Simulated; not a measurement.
A run for the program: R-wB97X-V/def2-TZVPP on C2H6O2 (SMILES OCCO), a point of a torsion scan.

Input for the program:
```yaml
crystal:
  periodic: [false, false, false]
  atoms:
    - {symbol: O, position_ang: [1.33176867, -0.65165833, 0.24602216]}
    - {symbol: C, position_ang: [0.54986737, 0.48391680, -0.06935216]}
    - {symbol: C, position_ang: [-0.86107662, 0.01233993, -0.50470657]}
    - {symbol: O, position_ang: [-1.00849332, -1.38130662, -0.47888589]}
    - {symbol: H, position_ang: [2.20789740, -0.36447612, 0.51695339]}
    - {symbol: H, position_ang: [0.47046646, 1.13979938, 0.80680442]}
    - {symbol: H, position_ang: [1.02171125, 1.05024322, -0.88225126]}
    - {symbol: H, position_ang: [-1.61560475, 0.45163117, 0.16043945]}
    - {symbol: H, position_ang: [-1.06581791, 0.36238672, -1.52464493]}
    - {symbol: H, position_ang: [-0.16455927, -1.75080886, -0.18481515]}
basis:
  gaussian:
    orbitals: def2-TZVPP
hamiltonian:
  xc: {name: wB97X-V}
scf: {lower_state_search: off}
```

The log:

```
WARN dft: RAYON_NUM_THREADS=2 ignored (pool sized by the plan → 2); use --threads N
Functional definition: wB97X-V
these checks for a lower state are left out or cut short: stability, starts, cluster_reference, orbital_swaps, neighbouring_geometries, increment
integrals: 0.13 GiB planned
1016 factors; their error is unknown
integrals: 0.17 GiB planned
258 factors; integrals over basis functions are off by at most 8.3e-6 eV
mean field: 1.23 GiB planned
mean field evaluation 1: about -6261.5698 eV, gradient 5.1e1 eV
mean field evaluation 2: about -6262.2979 eV, gradient 5.0e1 eV
mean field evaluation 4: about -6266.0059 eV, gradient 1.6e0 eV
mean field evaluation 8: about -6266.0209 eV, gradient 4.1e-2 eV
mean field evaluation 16: about -6266.0076 eV, gradient 3.1e-5 eV
mean field -6266.00755501 eV, -230.2715303943 hartree, gradient 3.7e-6 eV, S^2 0.000000; 0 other end points of the search recorded, 0 dependent functions left out
reference -6266.00755333 eV, -230.2715303325 hartree; 17, 17 occupied and 191, 191 virtual orbitals, 1016 factors
Total energy: -6266.00755333 eV, -230.2715303325 hartree
Checks for a lower state left out: stability, starts, cluster_reference, orbital_swaps, neighbouring_geometries, increment
```

Self-consistency was reached.

Cost: roughly 5 core-seconds.
